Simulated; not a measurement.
# Mg on Pt(111): change of the work function, part 2 of 2

How does Mg on the hcp site change the work function of Pt(111) as the layer fills?

Plane-wave DFT, PBE, built-in PAW.

So far, work function, upper face (eV): step 2 (the clean slab) 5.70; step 3 (37 atoms, coverage 0.111 ML, cell 3x3) 3.81; step 4 (17 atoms, coverage 0.25 ML, cell 2x2) 2.88.

### 5. The covered slab, k-mesh 6×6×1, coverage 0.5 ML

System of this step: Mg/Pt(111). The cell holds 18 atoms: 16 Pt and 2 Mg. Its edges and angles: a = 5.544 Å, b = 5.544 Å, c = 27.334 Å, α = 90.0°, β = 90.0°, γ = 60.0°. Vacuum lies along c.

Contents of input.yaml:

```yaml
crystal:
  lattice:
    - [5.5437171645, 1.0e-10, 0.0]
    - [2.7718585822, 4.8009998959, 0.0]
    - [0.0, 0.0, 27.3341362402]
  atoms:
    - { symbol: Pt, position: [0.0, 0.0, 0.3292586208] }
    - { symbol: Pt, position: [0.1666666667, 0.1666666667, 0.4120566663] }
    - { symbol: Pt, position: [0.3333333333, 0.3333333333, 0.4964478281] }
    - { symbol: Pt, position: [0.0, 0.0, 0.5818912058] }
    - { symbol: Pt, position: [0.0, 0.5, 0.3292586208] }
    - { symbol: Pt, position: [0.1666666667, 0.6666666667, 0.4120566663] }
    - { symbol: Pt, position: [0.3333333333, 0.8333333333, 0.4964478281] }
    - { symbol: Pt, position: [0.0, 0.5, 0.5818912058] }
    - { symbol: Pt, position: [0.5, 0.0, 0.3292586208] }
    - { symbol: Pt, position: [0.6666666667, 0.1666666667, 0.4120566663] }
    - { symbol: Pt, position: [0.8333333333, 0.3333333333, 0.4964478281] }
    - { symbol: Pt, position: [0.5, 0.0, 0.5818912058] }
    - { symbol: Pt, position: [0.5, 0.5, 0.3292586208] }
    - { symbol: Pt, position: [0.6666666667, 0.6666666667, 0.4120566663] }
    - { symbol: Pt, position: [0.8333333333, 0.8333333333, 0.4964478281] }
    - { symbol: Pt, position: [0.5, 0.5, 0.5818912058] }
    - { symbol: Mg, position: [0.3333333333, 0.3333333333, 0.6707413792] }
    - { symbol: Mg, position: [0.8333333333, 0.3333333333, 0.6707413792] }
kpoints:
  mp_grid: { grid: [6, 6, 1] }
hamiltonian:
  xc: pbe
scf:
  occupations: { method: fermi_dirac, width: 0.1 }
  convergence: { dr2_threshold: 1.0e-08 }
efield:
  axis: 3
  dipole_correction: true
  ramp_position: 0.97
  ramp_width: 0.06
relax:
  f_tol: 0.02
  max_steps: 60
  constraints: [{ sites: [0, 1, 4, 5, 8, 9, 12, 13] }]
output:
  bader: true
  dos: { projected: true, e_range: [-8, 4] }
  write_potential: true
  write_density: true
  volumetric_format: npy
```

Launch:

```bash
> dft run input.yaml --threads 4 --pin off --max-ram 12288MiB --backend cpu --events-out ev --progress --plain --runs-dir out
```

Run time: 4.6 min. Hardware: 4 threads of Intel Xeon Platinum 8559C (Emerald Rapids), shared host; peak memory 3.7 GiB.

Relaxation path:

```tsv
step	energy less that of the first step (eV)	largest force component (eV/Å)
1	0.0000	1.0359
2	-0.4268	0.1846
3	-0.4351	0.1413
4	-0.4427	0.0276
5	-0.4428	0.0041
```

The run keeps the 4 symmetry operations that it works with, so distortions that break them were not tested.

The atoms that moved most (Å):

```tsv
atom	dx	dy	dz	length
Mg18	0.000	0.083	-0.260	0.273
Mg17	0.000	0.083	-0.260	0.273
Pt4	0.000	0.001	0.081	0.081
Pt12	0.000	0.001	0.081	0.081
Pt8	0.000	0.036	0.068	0.077
Pt16	0.000	0.036	0.068	0.077
Pt7	0.000	0.007	0.019	0.020
Pt15	0.000	0.007	0.019	0.020
```

Final coordinates:

```
Pt Mg
1.0
     5.54372    0.00000    0.00000
     2.77186    4.80100    0.00000
     0.00000    0.00000   27.33414
Pt Mg
16 2
Direct
  0.00000 0.00000 0.32926
  0.16667 0.16667 0.41206
  0.33316 0.33368 0.49706
  0.99989 0.00023 0.58484
  0.00000 0.50000 0.32926
  0.16667 0.66667 0.41206
  0.33263 0.83474 0.49713
  0.99628 0.50745 0.58437
  0.50000 0.00000 0.32926
  0.66667 0.16667 0.41206
  0.83316 0.33368 0.49706
  0.49989 0.00023 0.58484
  0.50000 0.50000 0.32926
  0.66667 0.66667 0.41206
  0.83263 0.83474 0.49713
  0.49628 0.50745 0.58437
  0.32465 0.35071 0.66124
  0.82465 0.35071 0.66124
```

The relaxation took 5 steps and lowered the energy by 0.44 eV; the largest force on the free atoms ends at 0.0041 eV/Å.

The covered face has 3.71 eV, -1.99 eV against the clean one; the bare back face has moved by +0.01 eV, a measure of how thin the slab is.

### 6. Adsorbate added, k-mesh 12×12×1, coverage 1 ML

System of this step: Mg/Pt(111). The cell holds 5 atoms: 4 Pt and 1 Mg. Cell: a = 2.772 Å, b = 2.772 Å, c = 27.334 Å, α = 90.0°, β = 90.0°, γ = 60.0°. Vacuum lies along c.

input.yaml, the sections that differ from step 5:

```yaml
crystal:
  lattice:
    - [2.7718585823, 0.0, 0.0]
    - [1.3859292911, 2.4004999479, 0.0]
    - [0.0, 0.0, 27.3341362402]
  atoms:
    - { symbol: Pt, position: [0.0, 0.0, 0.3292586208] }
    - { symbol: Pt, position: [0.3333333333, 0.3333333333, 0.4120566663] }
    - { symbol: Pt, position: [0.6666666667, 0.6666666667, 0.4964478281] }
    - { symbol: Pt, position: [0.0, 0.0, 0.5818912058] }
    - { symbol: Mg, position: [0.6666666667, 0.6666666667, 0.6707413792] }
kpoints:
  mp_grid: { grid: [12, 12, 1] }
relax:
  f_tol: 0.02
  max_steps: 60
  constraints: [{ sites: [0, 1] }]
output:
  bader: true
  write_potential: true
  write_density: true
  volumetric_format: npy
# hamiltonian, scf, efield: as in step 5
```

Run time: 29 s. Hardware: 4 threads; peak memory 0.6 GiB; 1.8 min of CPU time.

The steps of the relaxation:

```tsv
step	energy less that of the first step (eV)	largest force component (eV/Å)
1	0.0000	0.8964
2	-0.0283	0.9403
3	-0.0858	0.1153
4	-0.0871	0.0640
5	-0.0874	0.0050
```

The run keeps the 6 symmetry operations that it works with, so distortions that break them were not tested.

The atoms that moved most (Å):

```tsv
atom	dx	dy	dz	length
Mg5	0.000	0.000	-0.120	0.120
Pt4	0.000	0.000	0.097	0.097
Pt3	0.000	0.000	0.026	0.026
```

The relaxation took 5 steps and lowered the energy by 0.087 eV; the largest force on the free atoms ends at 0.0050 eV/Å.

The covered face has 4.18 eV, -1.52 eV against the clean one; the bare back face has moved by +0.03 eV, a measure of how thin the slab is.

### 7. Work function against coverage

This step: plane-wave DFT, PBE, built-in PAW; work function against coverage.

The runs are now put side by side.

This step gave:

```yaml
work_function_of_the_clean_face: 5.703 eV
largest_change_of_the_work_function: -2.821 eV
```

Work function of the covered face against coverage:

```tsv
coverage (adsorbates/nm²)	work function of the covered face (eV)
0.00	5.70
1.67	3.81
3.76	2.88
7.51	3.71
15.03	4.18
```

The dipole per adsorbate comes from the change of the cell's dipole. Coverage, by row:

```tsv
coverage (1/nm²)	coverage (ML)	work function (eV)	change (eV)	dipole per adsorbate, positive end outwards (debye)	mean height of the added atoms over the highest substrate atom (Å)
1.67	0.1111	3.809	-1.894	2.993	1.969
3.757	0.25	2.882	-2.821	1.995	1.966
7.514	0.5	3.712	-1.991	0.708	2.088
15.03	1	4.18	-1.523	0.274	2.212
```

### 8. The slab at 0.25 ML, atoms frozen

This step: plane-wave DFT, PBE, built-in PAW.

System of this step: Mg/Pt(111). The cell holds 17 atoms: 16 Pt and 1 Mg. Cell: a = 5.544 Å, b = 5.544 Å, c = 27.334 Å, α = 90.0°, β = 90.0°, γ = 60.0°. Vacuum lies along c.

To see where the charge goes, the covered slab, the bare substrate and the adsorbate layer are each run at the same frozen positions and on the same grid.

Contents of input.yaml:

```yaml
crystal:
  lattice:
    - [5.5437171645, 1.0e-10, 0.0]
    - [2.7718585822, 4.8009998959, 0.0]
    - [0.0, 0.0, 27.3341362402]
  atoms:
    - { symbol: Pt, position: [0.0, 0.0, 0.3292586208] }
    - { symbol: Pt, position: [0.1666666667, 0.1666666667, 0.4120566663] }
    - { symbol: Pt, position: [0.3333333333, 0.3333333333, 0.4968073665] }
    - { symbol: Pt, position: [0.0, 0.0, 0.5840838207] }
    - { symbol: Pt, position: [0.0, 0.5, 0.3292586208] }
    - { symbol: Pt, position: [0.1666666667, 0.6666666667, 0.4120566663] }
    - { symbol: Pt, position: [0.3325510072, 0.8337244964, 0.4969481648] }
    - { symbol: Pt, position: [-0.0065974388, 0.5032987194, 0.5834747969] }
    - { symbol: Pt, position: [0.5, 0.0, 0.3292586208] }
    - { symbol: Pt, position: [0.6666666667, 0.1666666667, 0.4120566663] }
    - { symbol: Pt, position: [0.8337244964, 0.3325510072, 0.4969481648] }
    - { symbol: Pt, position: [0.5032987194, -0.0065974388, 0.5834747969] }
    - { symbol: Pt, position: [0.5, 0.5, 0.3292586208] }
    - { symbol: Pt, position: [0.6666666667, 0.6666666667, 0.4120566663] }
    - { symbol: Pt, position: [0.8337244964, 0.8337244964, 0.4969481648] }
    - { symbol: Pt, position: [0.5032987194, 0.5032987194, 0.5834747969] }
    - { symbol: Mg, position: [0.3333333333, 0.3333333333, 0.6560137118] }
kpoints:
  mp_grid: { grid: [6, 6, 1] }
hamiltonian:
  xc: pbe
scf:
  occupations: { method: fermi_dirac, width: 0.1 }
  convergence: { dr2_threshold: 1.0e-08 }
efield:
  axis: 3
  dipole_correction: true
  ramp_position: 0.97
  ramp_width: 0.06
output:
  write_potential: true
  write_density: true
  volumetric_format: npy
```

The job ended after 37 s (4 threads; peak memory 2.9 GiB; 2.4 min of CPU time).

Numbers from this step:

* energy at zero smearing: -202288.5413 eV
* work function, upper face: 2.882 eV
* work function, lower face: 5.675 eV
* dipole along the normal: 0.4108 e·Å
* step between the vacuum levels: -2.793 eV

The work function of the upper face is 2.88 eV.

### 9. The substrate of the 0.25 ML cell alone

System of this step: Mg/Pt(111), substrate alone, atoms held. The cell holds 16 atoms: 16 Pt. Its edges and angles: a = 5.544 Å, b = 5.544 Å, c = 27.334 Å, α = 90.0°, β = 90.0°, γ = 60.0°. Vacuum lies along c.

The second part, atoms unmoved.

input.yaml: that of step 8 with these lines changed.

```diff
@@ -22,3 +22,2 @@
     - { symbol: Pt, position: [0.5032987194, 0.5032987194, 0.5834747969] }
-    - { symbol: Mg, position: [0.3333333333, 0.3333333333, 0.6560137118] }
 kpoints:
```

It took 35 s on 4 threads; peak memory 2.7 GiB.

Numbers from this step:

| Item | Value |
| --- | --- |
| energy at zero smearing | -200363.5522 eV |
| work function, upper face | 5.722 eV |
| dipole along the normal | -0.006978 e·Å |
| step between the vacuum levels | 0.04745 eV |

The work function of the upper face is 5.72 eV.

### 10. The adsorbate layer of the 0.25 ML cell alone

System of this step: Mg/Pt(111), adsorbate layer alone, atoms held. The cell holds 1 atom: 1 Mg. Its edges and angles: a = 5.544 Å, b = 5.544 Å, c = 27.334 Å, α = 90.0°, β = 90.0°, γ = 60.0°. Vacuum lies along c.

The third part; a free layer of atoms may carry a moment, so spin is on.

input.yaml, the sections that differ from step 9:

```yaml
crystal:
  lattice:
    - [5.5437171645, 1.0e-10, 0.0]
    - [2.7718585822, 4.8009998959, 0.0]
    - [0.0, 0.0, 27.3341362402]
  atoms:
    - { symbol: Mg, position: [0.3333333333, 0.3333333333, 0.6560137118], spin: 1.0 }
magnetization:
  spin_polarized: true
# kpoints, hamiltonian, scf, efield, output: as in step 9
```

Wall time 7 s (4 threads); peak memory 0.87 GiB; 25 s of CPU time.

This step gave:

```yaml
dipole_along_the_normal: 2.18e-6 e·Å
```

At this spacing and smearing the free layer keeps no moment.

### 11. Where the charge went at 0.25 ML

This step: plane-wave DFT, PBE, built-in PAW; density difference on adsorption.

The densities of the parts are taken from that of the whole and averaged over planes; the first moment of what is left gives the step in the potential.

This step gave:

```yaml
largest_charge_moved: 0.01069 e/Å²
potential_step_from_the_moved_charge: -2.838 eV
```

The electron density difference oscillates, so the rows of the table below give means over windows of 1 Å about each position, cut where the curve ends. Its maxima inside the range that stand out by 2 % of the span (Å: e/Å³): 8.7: 3.9e-4, 9.4: 3.7e-4, 10.8: 0.00105, 11.7: 6.4e-4, 13.5: 6.9e-4, 14.2: 0.00287, 15.5: 9.5e-6, 16.1: -9.8e-4, 17.1: 0.0180. Its minima: 9.0: -4.9e-4, 10.0: -3.0e-4, 11.2: -0.00171, 13.1: -7.5e-4, 13.8: 1.0e-4, 15.1: -0.00446, 15.8: -0.00205, 16.4: -0.00444, 18.6: -0.00832.

Planar mean, whole system less its parts. Electron density difference against z; means over each step:

```tsv
z (Å)	electron density difference (e/Å³)
5	7.6e-7
6	5.2e-6
7	4.2e-6
8	-4.9e-5
9	5.6e-5
10	-1.1e-4
11	-9.8e-5
12	2.5e-4
13	-1.5e-4
14	0.00133
15	-0.00241
16	-0.00185
17	0.0126
18	-0.00166
19	-0.00653
20	-0.00132
21	-6.4e-5
22	1.3e-5
23	4.8e-6
24	9.8e-7
```

Planar mean, whole system less its parts. Electrons moved below z against z:

```tsv
z (Å)	electrons moved below z (e/Å²)
5	3.2e-7
6	2.7e-6
7	1.3e-5
8	-4.5e-5
9	-3.5e-5
10	-7.1e-5
11	2.4e-4
12	-1.3e-5
13	-1.6e-5
14	3.1e-4
15	-1.7e-4
16	-0.00184
17	0.00363
18	0.0103
19	0.00344
20	2.7e-4
21	-1.9e-5
22	-1.0e-5
23	-1.9e-6
24	5.1e-8
```

### 12. Varying the input

This step: plane-wave DFT, PBE, built-in PAW.

System of this step: Mg/Pt(111). The cell holds 5 atoms: 4 Pt and 1 Mg. Its edges and angles: a = 2.772 Å, b = 2.772 Å, c = 27.334 Å, α = 90.0°, β = 90.0°, γ = 60.0°. Vacuum lies along c.

An input spoilt on purpose, to show how the run answers: it repeats the earlier run at 1 ML with efield.amplitude to 1.5, and scf.max_iter set to 100.

Contents of input.yaml:

```yaml
crystal:
  lattice:
    - [2.7718585823, 0.0, 0.0]
    - [1.3859292911, 2.4004999479, 0.0]
    - [0.0, 0.0, 27.3341362402]
  atoms:
    - { symbol: Pt, position: [0.0, 0.0, 0.3292586208] }
    - { symbol: Pt, position: [0.3333333333, 0.3333333333, 0.4120566663] }
    - { symbol: Pt, position: [0.6666666667, 0.6666666667, 0.4964478281] }
    - { symbol: Pt, position: [0.0, 0.0, 0.5818912058] }
    - { symbol: Mg, position: [0.6666666667, 0.6666666667, 0.6707413792] }
kpoints:
  mp_grid: { grid: [12, 12, 1] }
hamiltonian:
  xc: pbe
scf:
  occupations: { method: fermi_dirac, width: 0.1 }
  convergence: { dr2_threshold: 1.0e-08 }
  max_iter: 100
efield:
  axis: 3
  dipole_correction: true
  ramp_position: 0.97
  ramp_width: 0.06
  amplitude: 1.5
relax:
  f_tol: 0.02
  max_steps: 60
  constraints: [{ sites: [0, 1] }]
output:
  bader: true
  write_potential: true
  write_density: true
  volumetric_format: npy
```

The job ended after 33 s (4 threads; peak memory 0.56 GiB).

```tsv
quantity	this run	earlier run	difference
dipole along the normal (e·Å)	0.7569	0.05583	0.70
```

The applied field differs between the two, so the dipoles differ in any case.

In so strong a field the program warns of density in the ramp of the sawtooth; these numbers are not the system's.

### 13. The same run with other settings

System of this step: Pt(111). The cell holds 4 atoms: 4 Pt. Cell: a = 2.772 Å, b = 2.772 Å, c = 24.790 Å, α = 90.0°, β = 90.0°, γ = 60.0°. Vacuum lies along c.

An input spoilt on purpose, to show how the run answers: it repeats the earlier run at 0 ML with efield.ramp_width from 0.06 to 0.9, and scf.max_iter set to 60.

Contents of input.yaml:

```yaml
crystal:
  lattice:
    - [2.7718585823, 0.0, 0.0]
    - [1.3859292911, 2.4004999479, 0.0]
    - [0.0, 0.0, 24.7896391657]
  atoms:
    - { symbol: Pt, position: [0.0, 0.0, 0.3630549013] }
    - { symbol: Pt, position: [0.3333333333, 0.3333333333, 0.4543516338] }
    - { symbol: Pt, position: [0.6666666667, 0.6666666667, 0.5456483662] }
    - { symbol: Pt, position: [0.0, 0.0, 0.6369450987] }
kpoints:
  mp_grid: { grid: [12, 12, 1] }
hamiltonian:
  xc: pbe
scf:
  occupations: { method: fermi_dirac, width: 0.1 }
  convergence: { dr2_threshold: 1.0e-08 }
  max_iter: 60
efield:
  axis: 3
  dipole_correction: true
  ramp_position: 0.97
  ramp_width: 0.9
relax:
  f_tol: 0.02
  max_steps: 60
  constraints: [{ sites: [0, 1] }]
output:
  write_potential: true
  write_density: true
  volumetric_format: npy
```

It took 0.26 s on 4 threads; peak memory 0.33 GiB.

The run ended with an error.

The program's message: “Error: efield: ion 0 (Pt) at fractional coordinate 0.3631 along the field axis lies inside the sawtooth ramp with 2 of the planes that the density is read on at each end, [0.9589, 0.8811] — the ramp m …”

The fault put into the input: a ramp so wide that it reaches the atoms.

### 14. What came out

| Item | Value |
| --- | --- |
| work function of the clean face | 5.70 eV |
| work function at 0.11 ML | 3.81 eV |
| work function at 0.25 ML | 2.88 eV |
| work function at 0.5 ML | 3.71 eV |
| work function at 1 ML | 4.18 eV |
| dipole per adsorbate at 0.11 ML, positive end outwards | 2.99 D |
| step of the potential from the moved charge at 0.25 ML, upper less lower side, atoms held | -2.84 eV |

What this shows: Mg lowers the work function of Pt(111) at the lowest coverage, by 1.89 eV: the adsorbate layer has its positive end outwards. The dipole per adsorbate falls from 2.99 to 0.27 D as the layer fills. Neighbouring dipoles depolarise each other, and heights and bonding change with coverage too. The work function passes a minimum near 0.25 ML among the coverages run and rises again. The slab has 4 layers, at the tabulated experimental lattice constant, one starting site was run, and quantum-size effects of a slab this thin can reach one or two tenths of an eV.

[Logs are printed without paths, hosts, clocks, repeated set-up lines and the standing remarks that a program may print on its own settings, such as how far it seeks lower states.]

[Hosts, paths, dates, database ids (printed as entryN), source tags and the programs' standing remarks are cut or masked in the printed files.]

[Maps of the electrostatic potential energy from the program leave out the sawtooth potential of an applied field or a dipole correction, so their vacuum need not be flat; planar profiles and work functions include it.]
